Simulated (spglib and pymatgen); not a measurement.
# HoNiSb$_{2}$: a form to analyse

HoNiSb$_{2}$: tetragonal, a = 4.3453 Å, b = 4.3453 Å, c = 9.2911 Å, α = 90.00°, β = 90.00°, γ = 90.00°.

Task: Compute d for (-2 3 3) and (301) and their interplanar angle.

Result: d(-2 3 3) = 1.123 Å, d(301) = 1.431 Å, angle between normals 117.1°; both lie in the zone [3 11 -9].

Task: Give the spacings of the planes (110) and (1 2 -2) and the angle between them.

Result: d(110) = 3.073 Å, d(1 2 -2) = 1.793 Å, angle between normals 28.9°; both lie in the zone [-2 2 1].

Task: Give the spacings of the planes (132) and (1 -1 0) and the angle between them.

Result: d(132) = 1.318 Å, d(1 -1 0) = 3.073 Å, angle between normals 115.4°; both lie in the zone [1 1 -2].

Coordinates from mp-1092222 of the Materials Project (computed, not measured). Worked out with spglib and pymatgen to 0.01 Å.
